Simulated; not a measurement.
System: sum formula ZnNH₂F, charge 0, multiplicity 1. 
Structure (B3LYP-D3(BJ)/def2-TZVP minimum search):
```
N
H 1 1.0128
H 1 1.0128 2 107.63
Zn 1 1.8180 2 114.59 3 128.72
F 4 1.7549 1 175.00 2 117.43
```
Charge 0, spin multiplicity 1.

Basis-set convergence of Hartree-Fock and MP2 correlation energies (hartree) with the program. Cores are frozen in the correlated levels unless marked. Spin-orbit coupling is left out. Frozen are the shells of the preceding noble gas and the d and f shells that filled before the atom's block. No relativistic terms.

| basis | functions | E(HF) | E(corr, MP2) |
|---|---|---|---|
| def2-SVP | 69 | -1932.51152 | -0.66648 |
| def2-TZVPP | 154 | … | … |

Task: Complete the blanks.

Result: 
- def2-TZVPP, E(HF): -1932.96002
- def2-TZVPP, E(corr, MP2): -0.98198
